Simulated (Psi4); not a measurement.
Psi4 1.11, B3LYP/cc-pvdz, scf_type pk: Ca(OMe)(mal) (C[O][Ca]1[O]C=CC=[O]->1), 14 atoms. The geometry is a generated start, not checked to be a minimum at this level.

- task = energy
- method = b3lyp
- basis = cc-pvdz
- scf_type = pk
- guess = auto, which took SAD (default)
- diis_max_vecs = 10 (default)
- scf_initial_accelerator = adiis (default)
- e_convergence = 1e-06 (default)
- d_convergence = 1e-06 (default)
- dft_radial_points = 75 (default)
- dft_spherical_points = 302 (default)
- basis functions = 155
- grid points = 298449

On 4 threads. Build: conda-forge: OpenMP (LLVM), MKL, Libint2. One run each, on a shared machine, so no times are given.

Values of memory tried: 8 GB, 4 GB, 2 GB, 1 GB, 0.5 GB, 0.3 GB.

Problem. What happens as the memory setting falls?

Solution. It runs down to 0.3 GB, the lowest tried, with the same result. At 8 GB: SCF: PK in core. From 1 GB down: SCF: PK on disk.

| memory | path | peak memory |
|---|---|---|
| 8 GB | SCF: PK in core | 2.6 GiB |
| 4 GB | SCF: PK in core | 1.9 GiB |
| 2 GB | SCF: PK in core | 1.9 GiB |
| 1 GB | SCF: PK on disk | 1.5 GiB |
| 0.5 GB | SCF: PK on disk | 1.1 GiB |
| 0.3 GB | SCF: PK on disk | 0.94 GiB |

Peak memory is the kernel's count for the largest process, libraries included and scratch files not. The peak passes the setting at 2 GB, 1 GB, 0.5 GB, 0.3 GB: it is no hard cap.
